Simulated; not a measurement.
# Is the response still linear at 0.3 V/Å? 2H-HfBr2 3 layers, 2H (AA')

The dipole of a slab grows in proportion to a weak field along its normal. Does the weak-field slope carry to a strong field?

Set-up. Plane waves with PAW datasets (the program's set soft_2), PBE-D3(BJ); atoms held at their relaxed places, 18 Å of vacuum, dipole correction, cell area 10.36 Å², 12×12 k-points, smearing 0.02585 eV. Without field the slab has a gap of 0.59 eV.

| run | field (V/Å) | dipole (e·Å) |
| --- | --- | --- |
| run 1 | −0.10 | −0.09534 |
| run 2 | 0.00 | 0.00000 |
| run 3 | 0.10 | 0.09534 |
| run 4 | 0.30 | ? |

**Question.** What value belongs in the row marked “?”, and how far can the other rows tell?

A least-squares line through the 3 rows shown has slope 0.953400 and intercept 0.000000; no row lies more than 0.00001 e·Å off it. A perfect conductor with that slope would be 180.95 × 0.95340 / 10.36 = 16.65 Å thick. At 0.30 it gives 0.953400 × 0.30 + 0.000000 = 0.28602 e·Å, beyond the rows fitted. Rounding and scatter of the rows alone allow about ±0.00001 e·Å there.

The run itself gives 0.29500 e·Å: a miss of +0.00898 e·Å. That is 3.1 % of the induced dipole, a departure from the straight line; meanwhile the gap has gone from 0.59 eV to 0.12 eV.

**Limits.** Ions are held, so this is the electronic response. Of the series that stay linear within 1 %, this collection keeps about one in seven, and it keeps all that bend. Spin-orbit coupling is left out, which changes the bands of elements this heavy.

Measured cost of this study's runs, whether or not they are used above (PBE-D3(BJ), HfBr2, 9 atoms, k-mesh 12×12×1, cutoff 420 eV), all on 4 threads of Arm Neoverse N1, shared host:

| run | runs | wall time |
| --- | --- | --- |
| cell relaxation | 1 | 7.5 min |
| SCF, bands and DOS | 1 | 63 s |
| SCF and bands | 4 | 65 to 67 s each |
